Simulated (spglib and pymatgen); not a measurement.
```
CELL_PARAMETERS angstrom
      0.00000     3.98650     3.98650
      3.98650     0.00000     3.98650
      3.98650     3.98650     0.00000
ATOMIC_POSITIONS crystal
  Sr 0.75000 0.75000 0.75000
  Sr 0.25000 0.25000 0.25000
  Mg 0.00000 0.00000 0.00000
  Ir 0.50000 0.50000 0.50000
  O  0.74383 0.74383 0.25617
  O  0.25617 0.25617 0.74383
  O  0.25617 0.74383 0.74383
  O  0.74383 0.25617 0.25617
  O  0.74383 0.25617 0.74383
  O  0.25617 0.74383 0.25617
```

Problem. Give the reciprocal lattice vectors (with 2π) and the volume of the Brillouin zone.

Solution. rows in 1/Å:
```
-0.7881   0.7881   0.7881
 0.7881  -0.7881   0.7881
 0.7881   0.7881  -0.7881
```

Zone volume 1.958 Å⁻³.

Problem. How many irreducible k-points remain of a Γ-centred 7×7×7 mesh, with time reversal?

Solution. 20 of 343.

Structure: Materials Project mp-16307, relaxed with DFT. (spglib and pymatgen; tolerance 0.01 Å.)
